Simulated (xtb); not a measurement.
C2HF4, charge +1, singlet, geometry from GFN2-xTB (a state made from the parent by changing its charge); GFN0-xTB (xtb).

The xtb input:
```
$ xtb mol.xyz --gfn 0 --chrg 1 --ohess --json

# file mol.xyz
7

F      1.21847854    -1.25912768     0.18892919
C      0.71699438    -0.14123909    -0.08720669
F      1.52571455     0.72625040    -0.50054188
C     -0.77317531     0.06414834    -0.15981613
F     -1.45496355    -0.71136926     0.66033986
F     -1.13970605     1.32584409    -0.04713228
H     -1.00862588    -0.27183330    -1.23221713
```

Output, abridged:

```
   ID    Z sym.   atoms
    1    9 F      1, 3, 5, 6
    2    6 C      2, 4
    3    1 H      7

           -------------------------------------------------
          |                Calculation Setup                |
           -------------------------------------------------

           -------------------------------------------------
          |                 G F N 0 - x T B                 |
           -------------------------------------------------

          ...................................................
          :                      SETUP                      :
          :.................................................:
          :  # basis functions                  26          :
          :  # atomic orbitals                  26          :
          :  # shells                           14          :
          :  # electrons                        36          :
          :  electronic temp.          300.0000000     K    :
          :  accuracy                    1.0000000          :
          :  -> integral cutoff          0.2500000E+02      :
          :  -> integral neglect         0.1000000E-07      :
          ...................................................

         :::::::::::::::::::::::::::::::::::::::::::::::::::::
         ::                     SUMMARY                     ::
         :::::::::::::::::::::::::::::::::::::::::::::::::::::
         :: total energy             -18.396385636337 Eh    ::
         :: gradient norm              0.067633026624 Eh/a0 ::
         :: HOMO-LUMO gap              3.233287947726 eV    ::
         ::.................................................::
         :: H0 energy                -19.899071310168 Eh    ::
         :: repulsion energy           0.122125898110 Eh    ::
         :: electrostat energy         1.426147010533 Eh    ::
         :: -> Gsolv                   0.000000000000 Eh    ::
         ::    -> Gsasa                0.000000000000 Eh    ::
         ::    -> Gshift               0.000000000000 Eh    ::
         :: dispersion energy         -0.001178381550 Eh    ::
         :: short-range corr.         -0.044408853263 Eh    ::
         :: add. restraining           0.000000000000 Eh    ::
         :: total charge               1.000000000000 e     ::
         :::::::::::::::::::::::::::::::::::::::::::::::::::::

      -----------------------------------------------------------
     |                   =====================                   |
[...]
 * total energy  :   -18.3963856 Eh     change        0.0000000E+00 Eh
 * total energy  :   -18.4001524 Eh     change       -0.3766744E-02 Eh
 * total energy  :   -18.4018925 Eh     change       -0.1740156E-02 Eh
 * total energy  :   -18.4020196 Eh     change       -0.1270731E-03 Eh
 * total energy  :   -18.4020774 Eh     change       -0.5775779E-04 Eh
 * total energy  :   -18.4020886 Eh     change       -0.1120174E-04 Eh
 * total energy  :   -18.4020940 Eh     change       -0.5447670E-05 Eh
 * total energy  :   -18.4020950 Eh     change       -0.9352064E-06 Eh
   *** GEOMETRY OPTIMIZATION CONVERGED AFTER 8 ITERATIONS ***
         :: total energy             -18.402094951901 Eh    ::
[...]
          :.................................................:

    mode    ω/cm⁻¹     T·S(HO)/kcal·mol⁻¹    T·S(FR)/kcal·mol⁻¹   T·S(vib)
   ------------------------------------------------------------------------
       1     19.34    -1.99782 (  2.19%)    -1.33633 ( 97.81%)    -1.35081
       2    138.52    -0.84204 ( 98.33%)    -0.75446 (  1.67%)    -0.84058
       3    217.14    -0.59117 ( 99.72%)    -0.62137 (  0.28%)    -0.59126
   ------------------------------------------------------------------------

   temp. (K)  partition function   enthalpy   heat capacity  entropy
                                   cal/mol     cal/K/mol   cal/K/mol   J/K/mol
 298.15  VIB   61.8                 2099.588     11.949     13.063
         ROT  0.142E+06              888.752      2.981     26.552
         INT  0.876E+07             2988.340     14.930     39.615
         TR   0.982E+27             1481.254      4.968     39.730
         TOT                        4469.5943    19.8983    79.3457   331.9822

       T/K    H(0)-H(T)+PV         H(T)/Eh          T*S/Eh         G(T)/Eh
   ------------------------------------------------------------------------
    298.15    0.712275E-02    0.373930E-01    0.376997E-01   -0.306717E-03
   ------------------------------------------------------------------------

         :::::::::::::::::::::::::::::::::::::::::::::::::::::
         ::                  THERMODYNAMIC                  ::
         :::::::::::::::::::::::::::::::::::::::::::::::::::::
         :: total free energy         -18.402401668468 Eh   ::
         ::.................................................::
         :: total energy              -18.402094951901 Eh   ::
         :: zero point energy           0.030270210859 Eh   ::
         :: G(RRHO) w/o ZPVE           -0.030576927426 Eh   ::
         :: G(RRHO) contrib.           -0.000306716567 Eh   ::
         :::::::::::::::::::::::::::::::::::::::::::::::::::::

optimized geometry written to: xtbopt.xyz

           -------------------------------------------------
          | TOTAL ENERGY              -18.402094951901 Eh   |
          | TOTAL ENTHALPY            -18.364701989092 Eh   |
          | TOTAL FREE ENERGY         -18.402401668468 Eh   |
          | GRADIENT NORM               0.000212689701 Eh/α |
          | HOMO-LUMO GAP               3.210885511718 eV   |
           -------------------------------------------------

normal termination of xtb
```
